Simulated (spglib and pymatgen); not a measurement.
```cif
data_B12Nb12Os12
_chemical_formula_sum 'Nb12 B12 Os12'
_space_group_name_H-M_alt 'Pbam'
_space_group_IT_number 55
_space_group_name_Hall '-P 2 2ab'
_cell_length_a 9.10968
_cell_length_b 15.84686
_cell_length_c 3.11639
_cell_angle_alpha 90.000
_cell_angle_beta 90.000
_cell_angle_gamma 90.000
loop_
_atom_site_label
_atom_site_type_symbol
_atom_site_symmetry_multiplicity
_atom_site_Wyckoff_symbol
_atom_site_fract_x
_atom_site_fract_y
_atom_site_fract_z
_atom_site_occupancy
Nb1 Nb 4 g 0.30090 0.00420 0.00000 1
Nb2 Nb 4 g 0.48350 0.40660 0.00000 1
Nb3 Nb 4 g 0.18680 0.29740 0.00000 1
B1 B 4 h 0.10710 0.00320 0.50000 1
B2 B 4 g 0.38920 0.16760 0.00000 1
B3 B 4 h 0.28440 0.40180 0.50000 1
Os1 Os 4 h 0.21860 0.14450 0.50000 1
Os2 Os 4 h 0.01520 0.40570 0.50000 1
Os3 Os 4 h 0.43840 0.26520 0.50000 1
```

Task: Compute the powder pattern for Mo Kα radiation (λ = 0.71073 Å).

Result: Simulated powder pattern, Mo Kα, λ = 0.71073 Å (kinematic, ideal powder, no thermal factors, no anomalous dispersion; the 30 strongest lines at most, above 1 %, up to 2θ = 45°):

| 2θ (°) | I/Imax (%) | hkl |
|---|---|---|
| 5.14 | 24 | (020) |
| 5.16 | 26 | (110) |
| 6.82 | 24 | (120) |
| 13.10 | 28 | (001) |
| 14.08 | 22 | (021) |
| 14.08 | 23 | (111) |
| 14.40 | 29 | (320) |
| 14.78 | 37 | (121) |
| 15.88 | 15 | (201) |
| 16.11 | 22 | (160) |
| 17.28 | 17 | (141) |
| 17.68 | 42 | (231) |
| 17.90 | 100 | (260) |
| 17.95 | 27 | (400) |
| 18.14 | 39 | (410) |
| 18.65 | 27 | (350) |
| 18.95 | 96 | (151) |
| 18.96 | 54 | (241) |
| 18.99 | 83 | (311) |
| 19.51 | 25 | (321) |
| 20.74 | 17 | (440) |
| 21.16 | 21 | (180) |
| 22.24 | 18 | (261) |
| 26.37 | 40 | (002) |
| 29.22 | 19 | (551) |
| 31.20 | 21 | (631) |
| 31.87 | 21 | (1 11 1) |
| 32.05 | 38 | (262) |
| 32.19 | 15 | (412) |
| 32.45 | 23 | (491) |

Coordinates from mp-1195339 of the Materials Project (computed, not measured). Worked out with spglib and pymatgen to 0.01 Å.
